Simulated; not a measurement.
# WSO (model structure): accuracy against cost in an optics calculation

Numerical settings are varied one series at a time, to find where the response of WSO (model structure) stops changing and what that costs.

Main program and level: unnamed code; DFT, PBE, plane-wave PAW, default files, scalar-relativistic, independent-particle optical response without local fields.

### Step 1. Starting point

The cell holds 3 atoms: 1 W, 1 S and 1 O. Its edges and angles: a = 2.860 Å, b = 2.860 Å, c = 29.470 Å, α = 90.0°, β = 90.0°, γ = 60.0°. The S of the upper face replaced by O in a single layer of WS2. Vacuum lies along c. The height across the vacuum is the one that the program set for its solve, not the one typed.

### Step 2. Relaxation

The structure was built or cut out here, so it is relaxed before any spectrum is computed.

The input, input.yaml:

```yaml
crystal:
  lattice:
    - [2.86002742, 0.0, 0.0]
    - [1.43001371, 2.47685641, 0.0]
    - [0.0, 0.0, 19.130357]
  atoms:
    - { symbol: W, position: [0.33333333, 0.33333333, 0.49911008] }
    - { symbol: S, position: [0.0, 0.0, 0.4259033] }
    - { symbol: O, position: [0.0, 0.0, 0.5740967] }
  periodic: [true, true, false]
kpoints:
  mp_grid: { grid: [9, 9, 1] }
scf:
  occupations: { method: fermi_dirac, width: 0.05 }
hamiltonian:
  xc: pbe
  pseudopotentials: { kind: paw }
output:
  forces: true
  stress: true
relax:
  f_tol: 0.02
  max_steps: 50
  cell: {}
```

The run is started by

```sh
$ dft run input.yaml --threads 4 --pin off --max-ram 8192MiB --backend cpu --events-out ev --progress --plain --runs-dir out
```

Numbers of over 12 decimals in the logs are rounded to 6 here.

What it wrote:

```text
[...]
F+E_penalty+E_count = -11855.67723294 eV   max|allowed force component| = 6.759e-3 eV/Å   (the final SCF, on the basis selected at the relaxed cell)
  cell:  # Å, volume = 230.5266 Å³
    - [3.005421, 0, 0]
    - [1.502710, 2.602771, 0]
    - [0, 0, 29.469985]
  atoms:
    - { symbol: W, position: [0.333333, 0.333333, 0.329690] }
    - { symbol: S, position: [-6.600027731091843e-17, -6.167905696957429e-17, 0.274208] }
    - { symbol: O, position: [-6.821430769376537e-17, -6.167905696957429e-17, 0.369246] }
[key lines of the parts left out:]
SCF converged after 8 iterations
Free energy (F): -11855.677233 eV
Fermi energy:    -4.855365 eV
P = ½ c Tr σ = -0.0108 N/m
```

Elapsed: 9.8 s, on 4 threads of Arm Neoverse V2, shared host; peak memory 0.48 GiB.

The relaxation ends with a largest force component of 0.0068 eV/Å.

### Step 3. Ground state and bands

First the ground state: is it a metal or has it a gap?

The input, input.yaml:

```yaml
crystal:
  lattice:
    - [3.0054206144, 0.0, 0.0]
    - [1.5027103072, 2.6027706011, 0.0]
    - [0.0, 0.0, 29.4699852941]
  atoms:
    - { symbol: W, position: [0.3333333333, 0.3333333333, 0.3296899196] }
    - { symbol: S, position: [0.0, 0.0, 0.2742075079] }
    - { symbol: O, position: [0.0, 0.0, 0.3692456103] }
  periodic: [true, true, false]
kpoints:
  mp_grid: { grid: [9, 9, 1] }
  band_path:
    path:
      - [0.0, 0.0, 0.0]
      - [0.0, -0.5, 0.0]
      - [0.33333333, -0.33333333, 0.0]
      - [0.0, 0.0, 0.0]
    npoints: 16
scf:
  occupations: { method: fermi_dirac, width: 0.05 }
  n_extra_bands: 7
hamiltonian:
  xc: pbe
  pseudopotentials: { kind: paw }
output:
  forces: true
  stress: true
  populations: true
  write_bands: true
```

What it wrote:

```text
[...]
Crystal: 3 atoms, lattice volume = 230.527 Å³
Basis set: ecut = 420 eV, 4359 PW (Γ), exchange–correlation on 48×48×400 points (8 copies of the dense FFT grid, shifted against one another)
Bands: 20, of which v1, the nominal top of the filled ones, is band 13 counted from 1 (12 counted from 0)
[...]
k-points: 12 of 81 (time reversal used)
[...]
SCF 1 converged in 9 iterations: F = -11855.677233 eV  dr2 = 1.59e-8
[...]
SCF converged after 9 iterations
Free energy (F): -11855.677233 eV
[...]
Fermi energy:    -4.855346 eV
[...]
```

Run time: 3.9 s. Hardware: 4 threads; peak memory 0.51 GiB.

There is a gap, 1.55 eV on the path, so no carriers' term is needed. The cell is left with forces up to 0.01 eV/Å after its relaxation.

### Step 4. Spectrum

The spectrum is a sum over vertical transitions between filled and empty bands at the fixed density, so many empty bands are needed.

input.yaml, the sections that differ from step 3:

```yaml
kpoints:
  mp_grid: { grid: [9, 9, 1] }
scf:
  occupations: { method: fixed }
output:
  optics:
    e_range: [0, 15]
    de: 0.05
    sigma: 0.15
    nscf_kmesh: { grid: [21, 21, 1] }
    bands: { spectra_wanted_up_to: 15 }
# crystal, hamiltonian: as in step 3
```

What it wrote:

```text
[...]
Crystal: 3 atoms, lattice volume = 230.527 Å³
Basis set: ecut = 420 eV, 4359 PW (Γ)
Bands: 17, of which v1, the nominal top of the filled ones, is band 13 counted from 1 (12 counted from 0)
[...]
k-points: 12 of 81 (time reversal used)
[...]
SCF 1 converged in 13 iterations: F = -11855.677225 eV  dr2 = 1.52e-12
[...]
SCF converged after 13 iterations
Free energy (F): -11855.677225 eV
[...]
Fermi energy:    -5.613860 eV
[...]
(head of the table of spectra)
# eps_inf(xx yy zz) = 3.326689 3.326689 2.126162
# eps_inf_bands = all
# eps_inf_summed_bands(xx yy zz) = 3.307865 3.307865 2.106332
# eps_inf_completed(xx yy zz) = 3.326689 3.326689 2.126162
# k_sum = mesh_cells
# eps2_relative_error = 0.0085
# eps_inf_relative_error = 0.0040
# f_sum_n_eff(xx yy zz) = 19.005592 19.005592 18.982064 of n_electrons = 26.000000
# f_sum_n_eff_momentum_only(xx yy zz) = 18.371022 18.371022 18.324608
# n_bands = 55
# n_bands_set_by = photon_energy
# valid_up_to_ev = 20.808747
# evaluated_top_ev = 102.850000
# all_electron_strengths = true
# band_completion = completed
# lanczos_steps = 7
# wanted_up_to_ev = 15.000000
# change_inside_cells = 0.0004 (estimated)
```

Wall time 37 s (4 threads); peak memory 1.2 GiB.

The absorbance of the free sheet, E ∥ x or y has structure finer than the step of the table below, so its rows give means over 0.25 eV, whole bins alone (the curve runs from 0 to 15 eV). Peaks (eV: height): 3.300: 15.2, 4.200: 15.6, 4.950: 26.0, 8.550: 16.7, 11.750: 11.6.

Table of absorbance of the free sheet, E ∥ x or y by photon energy; means over each step:

```csv
photon energy (eV),"absorbance of the free sheet, E ∥ x or y (%)"
1.75,0
2.00,0.0689
2.25,2.90
2.50,9.75
2.75,12.0
3.00,13.1
3.25,14.7
3.50,12.1
3.75,8.48
4.00,9.47
4.25,14.2
4.50,12.1
4.75,18.4
5.00,24.4
5.25,17.1
5.50,14.0
5.75,14.6
6.00,15.9
6.25,13.5
6.50,11.6
6.75,10.3
7.00,10.2
7.25,12.2
7.50,13.9
7.75,13.4
8.00,11.9
8.25,14.3
8.50,16.3
8.75,14.1
9.00,13.0
9.25,10.5
9.50,9.26
9.75,9.55
10.00,9.64
10.25,9.98
10.50,9.17
10.75,8.49
11.00,7.99
11.25,8.11
11.50,9.80
11.75,11.2
12.00,9.68
12.25,10.2
12.50,9.45
12.75,6.04
13.00,5.05
13.25,5.51
13.50,6.35
13.75,7.13
14.00,6.90
14.25,6.03
14.50,5.73
14.75,5.96
```

### Step 5. K-mesh of the sum at mesh points

A plain sum over mesh points converges slowly, because sharp features of the joint density of states are sampled at few places.

Edit input.yaml of step 4 so:

```diff
@@ -22,3 +22,4 @@
     sigma: 0.15
-    nscf_kmesh: { grid: [21, 21, 1] }
+    nscf_kmesh: { grid: [9, 9, 1] }
+    kdotp_interpolation: "off"
     bands: { spectra_wanted_up_to: 15 }
```

The other runs of the series differ from it in this setting alone.

```csv
k-mesh of the sum at mesh points,static polarisability along x (Å),against the last (%),curve against the last (%),time,memory (GiB)
9×9×1,5.46,+0.07,15.0,8.9 s,0.58
11×11×1,5.458,+0.03,8.8,11 s,0.6
15×15×1,5.456,-0.00,4.5,16 s,0.67
21×21×1,5.456,-0.00,2.0,26 s,0.85
27×27×1,5.456,-0.00,1.1,39 s,1.1
37×37×1,5.456,+0.00,0.0,68 s,1.7
```

The curve's departure is the area between Im ε of a run and of the last, over the area under the last, as far as both reach. Times are for 4 threads of Arm Neoverse V2, shared host.

The absorbance of the free sheet has structure finer than the step of the table below, so its rows give means over 0.25 eV, whole bins alone (the curve runs from 0 to 15 eV). Peaks (eV: height): 9×9×1 3.050: 18.2, 4.300: 15.4, 5.000: 25.7, 5.750: 19.1, 7.600: 15.8, 8.650: 18.4, 11.700: 13.9; 21×21×1 3.300: 15.6, 4.200: 15.7, 4.950: 26.0, 8.500: 16.3, 11.700: 11.6; 37×37×1 3.300: 15.2, 4.200: 15.7, 4.950: 26.0, 8.550: 16.7, 11.750: 11.6.

The runs together. Absorbance of the free sheet against photon energy; means over each step:

```csv
photon energy (eV),9×9×1 (%),21×21×1 (%),37×37×1 (%)
1.75,0,0,0
2.00,0.0570,0.0672,0.0673
2.25,3.10,2.86,2.87
2.50,11.1,9.77,9.70
2.75,7.83,11.9,12.0
3.00,15.3,13.1,13.1
3.25,14.9,14.8,14.7
3.50,13.1,12.0,12.1
3.75,6.03,8.44,8.47
4.00,9.79,9.47,9.45
4.25,14.6,14.2,14.2
4.50,12.8,12.1,12.1
4.75,18.1,18.4,18.4
5.00,24.4,24.3,24.3
5.25,16.5,17.2,17.2
5.50,12.2,14.0,14.1
5.75,17.6,14.8,14.6
6.00,16.6,15.7,15.9
6.25,11.2,13.6,13.6
6.50,11.1,11.8,11.6
6.75,11.3,10.1,10.3
7.00,8.59,10.3,10.2
7.25,13.8,12.2,12.2
7.50,14.4,13.8,13.8
7.75,13.2,13.5,13.4
8.00,9.44,11.8,12.0
8.25,14.9,14.4,14.2
8.50,17.4,16.0,16.2
8.75,16.3,14.3,14.1
9.00,11.1,12.9,13.0
9.25,7.91,10.6,10.5
9.50,8.90,9.05,9.26
9.75,10.4,9.92,9.56
10.00,11.2,9.26,9.61
10.25,10.1,10.2,9.98
10.50,8.65,9.15,9.18
10.75,9.06,8.43,8.46
11.00,5.44,8.11,8.04
11.25,7.38,7.94,8.09
11.50,10.5,10.0,9.78
11.75,12.8,11.1,11.2
12.00,11.0,9.81,9.72
12.25,10.00,9.77,10.2
12.50,8.75,10.1,9.48
12.75,5.46,5.85,5.90
13.00,4.62,4.89,5.21
13.25,5.25,5.43,5.37
13.50,7.70,6.27,6.42
13.75,6.58,7.40,7.12
14.00,6.74,6.86,6.88
14.25,5.05,5.91,6.00
14.50,6.08,5.79,5.77
14.75,6.35,5.79,5.95
```

Even the cheapest run, 9×9×1, lies within 1 % of the last. The whole curve is within 5 % from 15×15×1 on.

### Step 6. K-mesh with k·p interpolation

Interpolation inside the mesh's cells should converge on much coarser meshes.

Edit input.yaml of step 5 so:

```diff
@@ -23,3 +23,2 @@
     nscf_kmesh: { grid: [9, 9, 1] }
-    kdotp_interpolation: "off"
     bands: { spectra_wanted_up_to: 15 }
```

The other runs of the series differ from it in this setting alone.

```csv
k-mesh with k·p interpolation,static polarisability along x (Å),against the last (%),main peak (eV),curve against the last (%),time,memory (GiB)
9×9×1,5.457,+0.01,4.96,0.0,15 s,0.85
12×12×1,5.457,+0.01,4.96,0.0,18 s,0.94
15×15×1,5.457,+0.01,4.96,0.0,24 s,1.1
21×21×1,5.456,+0.00,4.96,0.3,37 s,1.2
30×30×1,5.456,+0.00,4.96,0.0,60 s,1.5
```

Times are for 4 threads of Arm Neoverse V2, shared host.

The absorbance of the free sheet, 9×9×1 = 15×15×1 = 30×30×1 has structure finer than the step of the table below, so its rows give means over 0.5 eV, whole bins alone (the curve runs from 0 to 15 eV). Peaks (eV: height): 3.30: 15.2, 4.20: 15.7, 4.95: 26.0, 8.55: 16.6, 11.75: 11.6.

The runs together. The absorbance of the free sheet, 9×9×1 = 15×15×1 = 30×30×1 by photon energy; means over each step:

photon energy (eV), absorbance of the free sheet, 9×9×1 = 15×15×1 = 30×30×1 (%) and a bar:
```
      1.5        0.0 
      2.0        0.3 
      2.5        8.9 ############
      3.0       13.3 ##################
      3.5       12.1 ################
      4.0       10.4 ##############
      4.5       13.2 ##################
      5.0       22.1 ##############################
      5.5       14.5 ####################
      6.0       15.3 #####################
      6.5       11.6 ################
      7.0       10.4 ##############
      7.5       13.6 ##################
      8.0       12.6 #################
      8.5       15.6 #####################
      9.0       12.6 #################
      9.5        9.5 #############
     10.0        9.7 #############
     10.5        9.2 ############
     11.0        8.1 ###########
     11.5        9.8 #############
     12.0       10.1 ##############
     12.5        9.1 ############
     13.0        5.2 #######
     13.5        6.4 #########
     14.0        6.8 #########
     14.5        5.8 ########
```

Even the cheapest run, 9×9×1, lies within 1 % of the last. The whole curve is within 5 % from 9×9×1 on.

### Step 7. Number of bands

Each empty band adds transitions at higher energy and a little to the static response.

Edit input.yaml of step 6 so:

```diff
@@ -22,3 +22,3 @@
     sigma: 0.15
-    nscf_kmesh: { grid: [9, 9, 1] }
-    bands: { spectra_wanted_up_to: 15 }
+    nscf_kmesh: { grid: [21, 21, 1] }
+    bands: { spectra_wanted_up_to: 6 }
```

The other runs of the series differ from it in this setting alone.

```csv
number of bands,polarisability from the summed bands alone (angstrom),against the last (%),main peak (eV),time,memory (GiB)
22 bands,5.19,-4.78,4.96,21 s,0.85
34 bands,5.368,-1.53,4.96,26 s,0.98
55 bands,5.412,-0.71,4.96,37 s,1.2
110 bands,5.442,-0.16,4.96,69 s,1.5
202 bands,5.451,+0.00,4.96,2.6 min,2.3
```

Times are for 4 threads of Arm Neoverse V2, shared host.

The absorbance of the free sheet has structure finer than the step of the table below, so its rows give means over 0.2 eV, whole bins alone (the curve runs from 0 to 6.1 eV). Peaks (eV: height): 22 bands 3.30: 15.2, 4.20: 15.6, 4.95: 26.0; 55 bands = 202 bands 3.30: 15.2, 4.20: 15.6, 4.95: 26.0.

The runs together. The absorbance of the free sheet by photon energy; means over each step:

```csv
photon energy (eV),22 bands (%),55 bands = 202 bands (%)
1.8,5.7e-5,5.8e-5
2.0,0.0406,0.0408
2.2,1.59,1.59
2.4,7.39,7.40
2.6,11.2,11.2
2.8,12.2,12.2
3.0,13.0,13.0
3.2,14.5,14.5
3.4,13.9,13.9
3.6,10.2,10.2
3.8,7.99,7.99
4.0,9.19,9.19
4.2,14.8,14.8
4.4,11.8,11.8
4.6,13.6,13.6
4.8,20.4,20.5
5.0,24.8,24.8
5.2,18.4,18.3
5.4,14.6,14.6
5.6,13.8,13.8
5.8,15.0,15.0
6.0,16.0,16.0
```

From 55 bands on, the result stays within 1 % of the last run, at 24 % of its time. With the program's estimate for the higher bands added, the runs give 5.456 to 5.457, so the estimate removes most of this error.

### Step 8. Basis size

The basis has to describe filled and empty states alike.

Edit input.yaml of step 7 so:

```diff
@@ -17,2 +17,4 @@
   pseudopotentials: { kind: paw }
+basis:
+  ecutwfc: 230.0
 output:
@@ -23,2 +25,2 @@
     nscf_kmesh: { grid: [21, 21, 1] }
-    bands: { spectra_wanted_up_to: 6 }
+    bands: { spectra_wanted_up_to: 15 }
```

The other runs of the series differ from it in this setting alone.

```csv
basis size,static polarisability along x (Å),against the last (%),main peak (eV),curve against the last (%),time,memory (GiB)
230 eV,5.456,+0.01,4.96,2.5,17 s,0.83
290 eV,5.46,+0.07,4.96,0.8,22 s,0.94
360 eV,5.458,+0.02,4.96,0.2,30 s,1.1
420 eV,5.456,+0.00,4.96,0.0,37 s,1.2
520 eV,5.456,-0.00,4.96,0.0,48 s,1.4
670 eV,5.456,+0.00,4.96,0.0,71 s,1.6
```

Times are for 4 threads of Arm Neoverse V2, shared host.

Even the cheapest run, 230 eV, lies within 1 % of the last. The whole curve is within 5 % from 230 eV on.

### Step 9. K-mesh of the static perturbation run

This series holds local fields and the functional's kernel, unlike the sums above. Perturbation theory needs no empty bands, but the field response converges with the mesh more slowly than the energy.

input.yaml, the sections that differ from step 8:

```yaml
kpoints:
  mp_grid: { grid: [6, 6, 1] }
dielectric:
  field_mesh: kpoints
# crystal, scf, hamiltonian: as in step 8
# basis: removed
# output: removed
```

The other runs of the series differ from it in this setting alone.

```csv
k-mesh of the static perturbation run,static polarisability along x (Å),against the last (%),time,memory (GiB)
6×6×1,5.124,-1.60,7.2 s,0.65
8×8×1,5.186,-0.41,11 s,0.74
11×11×1,5.205,-0.05,18 s,0.93
14×14×1,5.207,+0.00,28 s,1.2
```

Times are for 4 threads of Arm Neoverse V2, shared host.

From 8×8×1 on, the result stays within 1 % of the last run, at 40 % of its time.

### Step 10. Results

| Property | Result |
| --- | --- |
| k-mesh of the sum at mesh points | 9×9×1 (5.460 Å, 8.9 s) |
| k-mesh with k·p interpolation | 9×9×1 (5.457 Å, 15 s) |
| number of bands | 55 bands (5.412 angstrom, 37 s) |
| basis size | 230 eV (5.456 Å, 17 s) |
| k-mesh of the static perturbation run | 8×8×1 (5.186 Å, 11 s) |

Settings that hold the static response within 1 %: number of bands (summed bands alone): 55 bands; k-mesh of the static perturbation run: 8×8×1; k-mesh of the sum at mesh points: 9×9×1; k-mesh with k·p interpolation: 9×9×1; basis size: 230 eV. The static response is most sensitive to the number of bands (summed bands alone), where the cheapest run is off by 4.8 %. For the whole curve within 5 %: k-mesh of the sum at mesh points: 15×15×1; k-mesh with k·p interpolation: 9×9×1; basis size: 230 eV. Converging each setting alone doesn't prove that they hold together. Convergence concerns the numerics only. In the base spectrum excitons and phonon-assisted transitions are missing, and so are local fields; PBE gaps are as a rule too small, which pulls the onset down and the polarisability up. In the base run ε includes the program's bounded estimate of what the bands above those summed add. Spin-orbit coupling is left out although heavy atoms are present. In the base run the cell is 29.5 Å high, and the in-plane polarisability is (ε − 1) times that height over 4π; a run in another cell uses its own height.

[Logs are printed without paths, hosts, clocks, repeated set-up lines and the standing remarks that a program may print on its own settings, such as how far it seeks lower states.]

[Hosts, paths, dates, database ids (printed as entryN), source tags and the programs' standing remarks are cut or masked in the printed files.]
